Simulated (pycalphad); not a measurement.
CALPHAD calculation (pycalphad, COST 507 light-alloy database (1999)), 1 atm. The database dates from 1999; later assessments differ in places, in temperatures and in the compounds included. Amounts are mole fractions of atoms. Diffusion is slow at the low end, where real alloys seldom reach equilibrium.

Give the equilibrium state of Al-0.7115Mn-1.835Mg (wt.%) at 402 °C.


```
T = 675.00 K, P = 101325 Pa, N = 1 mol of atoms
G = -24416 J/mol, H = 9860 J/mol, S = 50.78 J/(mol K)  (SER reference)
chemical potentials (J/mol): Al -23726, Mn -114378, Mg -42019
phase             fraction      x(Al)      x(Mn)      x(Mg)
FCC_A1              0.9768     0.9789   0.000195     0.0209
AL6MN               0.0232     0.8571     0.1429       none
```

Give the equilibrium state of Al-0.7115Mn-1.835Mg (wt.%) at 77 °C.

FCC_A1, fraction 0.928, with <0.01 Mn, 0.98 Mg wt.%; AL12MN, fraction 0.045, with 14.5 Mn, no Mg wt.%; ALMG_BETA, fraction 0.027, with no Mn, 36.4 Mg wt.%.

Database names, with the compositions (at.%) that they take in these runs: AL6MN: Al 86 Mn 14; AL12MN: Al 92 Mn 8; ALMG_BETA: Al 61 Mg 39. FCC_A1 is fcc. An entry "none" or "no" means that the model of the phase leaves that element out.
